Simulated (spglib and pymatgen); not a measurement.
## Sr3V2O7: one structure

```
CELL_PARAMETERS angstrom
     -1.92424     1.92424    10.09095
      1.92424    -1.92424    10.09095
      1.92424     1.92424   -10.09095
ATOMIC_POSITIONS crystal
  Sr 0.68410 0.68410 0.00000
  Sr 0.31590 0.31590 0.00000
  Sr 0.50000 0.50000 0.00000
  V  0.90447 0.90447 0.00000
  V  0.09553 0.09553 0.00000
  O  0.40498 0.90498 0.50000
  O  0.59502 0.09502 0.50000
  O  0.90498 0.40498 0.50000
  O  0.09502 0.59502 0.50000
  O  0.80773 0.80773 0.00000
  O  0.19227 0.19227 0.00000
  O  0.00000 0.00000 0.00000
```

Question: Give the reciprocal lattice vectors (with 2π) and the volume of the Brillouin zone.

Answer: rows in 1/Å:
```
0.0000  1.6326  0.3113
1.6326  0.0000  0.3113
1.6326  1.6326  0.0000
```

Zone volume 1.660 Å⁻³.

Question: Reduce the Γ-centred 12×12×12 Monkhorst–Pack mesh by symmetry and time reversal: how many points are left?

Answer: 163 of 1728.

Question: Which high-symmetry points and path would a band plot use?

Answer: One answer among several that fit: the path of Hinuma et al. (seekpath, lattice type tI2): Γ–X, X–P, P–N, N–Γ, Γ–M, M–S, S_0–Γ, X–R, G–M.

```csv
point,k1,k2,k3
Γ,0.0000,0.0000,0.0000
X,0.0000,0.0000,0.5000
P,0.2500,0.2500,0.2500
N,0.0000,0.5000,0.0000
M,0.5000,0.5000,-0.5000
S,0.2591,0.7409,-0.2591
S_0,-0.2591,0.2591,0.2591
R,-0.0182,0.0182,0.5000
G,0.5000,0.5000,-0.0182
```

Coordinates from mp-22391 of the Materials Project (computed, not measured). Analysis: spglib and pymatgen, 0.01 Å.
